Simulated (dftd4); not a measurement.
C$_{3}$H$_{8}$O, charge +1, doublet, geometry from GFN2-xTB (a state made from the parent by changing its charge; the spin is typed, not shown lowest); D4 for wb97x in dftd4.

Here is a job for dftd4.
```
$ dftd4 mol.xyz --func wb97x --charge 1 --json dftd4.json --noedisp --property

# file mol.xyz
12

C     -1.11686068     0.91448982    -0.18267305
C     -0.00600462    -0.10553909    -0.23022074
C      1.42178445     0.38014405     0.02525684
O     -0.23004934    -1.29325109     0.38519967
H     -0.85733112     1.80854267    -0.74313154
H     -1.30269267     1.20090080     0.85824662
H     -2.06150487     0.52287621    -0.56590955
H      0.10248991    -0.34324818    -1.33571515
H      1.48797609     0.65481127     1.08373012
H      2.15372029    -0.41439145    -0.12331973
H      1.67146351     1.23495232    -0.59517657
H     -1.14724139    -1.45300350     0.66550005
```

Question: Predict the main parts of the log of this dftd4 run.

Answer: 
```
                    ____  _____ _____     ____  _  _
      -------------|  _ \|  ___|_   _|---|  _ \| || |------------
     |             | | | | |_    | | ___ | | | | || |_           |
     |             | |_| |  _|   | ||___|| |_| |__   _|          |
     |             |____/|_|     |_|     |____/   |_|            |
     |             ===================================           |
     |            E. Caldeweyher, S. Ehlert & S. Grimme          |
     |          Mulliken Center for Theoretical Chemistry        |
     |                    University of Bonn                     |
      -----------------------------------------------------------

Rational (Becke-Johnson) damping: wb97x-D4-ATM
---------------------
  s6         1.0000
  s8         0.5093
  s9         1.0000
  a1         0.0662
  a2         5.4487
 alp        16.0000
--------------------

Atomic data, radii in Ångström:
------------------------------------------------------
   Z          R(cov)      r4/r2   hardness         EN
------------------------------------------------------
   6 C        1.0000     1.6431     0.4220     2.5500
   8 O        0.8400     1.3725     0.5869     3.4400
   1 H        0.4267     1.0622     0.4726     2.2000
------------------------------------------------------

Atomic reference systems (in atomic units):
----------------------------------------------------------------------------
   Z        #      CN     q+Z       C6(AA)   #      CN     q+Z       C6(AA)
----------------------------------------------------------------------------
   6 C      1  0.0000  6.0000      49.3833   2  0.9189  5.8288      52.1688
            3  1.9079  5.8579      35.6972   4  2.8312  5.7775      35.8445
            5  3.7487  5.7435      28.6317   6  2.9183  5.8956      32.2504
            7  0.8556  6.2103      25.6194
   8 O      1  0.0000  8.0000      15.5711   2  0.8042  7.6453      20.8489
            3  1.6112  7.4012      24.8631   4  0.9798  8.0000      14.9880
   1 H      1  0.0000  1.0000       7.6362   2  0.8942  1.0000       3.0374
----------------------------------------------------------------------------

Atomic properties (in atomic units):
----------------------------------------------------------------------------
     #    Z              CN          q      C6(AA)        C8(AA)   alpha(0)
----------------------------------------------------------------------------
     1    6 C        3.7503    -0.1489     26.2137      758.1454     7.3892
     2    6 C        3.7204     0.0631     21.9592      635.0968     6.7715
     3    6 C        3.7495    -0.1247     25.6744      742.5479     7.3130
     4    8 O        1.6583    -0.3603     19.9384      402.3669     6.0402
     5    1 H        0.9249     0.1693      1.2683       15.3314     1.7611
     6    1 H        0.9238     0.1776      1.2196       14.7429     1.7270
     7    1 H        0.9243     0.1784      1.2152       14.6897     1.7239
     8    1 H        0.9160     0.1802      1.2056       14.5733     1.7173
     9    1 H        0.9238     0.1841      1.1828       14.2986     1.7008
    10    1 H        0.9245     0.1949      1.1248       13.5972     1.6585
    11    1 H        0.9251     0.1674      1.2801       15.4738     1.7693
    12    1 H        0.8040     0.3189      0.6668        8.0606     1.2827
----------------------------------------------------------------------------

Molecular properties (in atomic units):
----------------------------------------
 molecular C6                 773.3457
 molecular C8               16762.5484
----------------------------------------

Dispersion energy:      -9.8194678379733E-03 Eh

[Info] JSON dump of results written to 'dftd4.json'
```
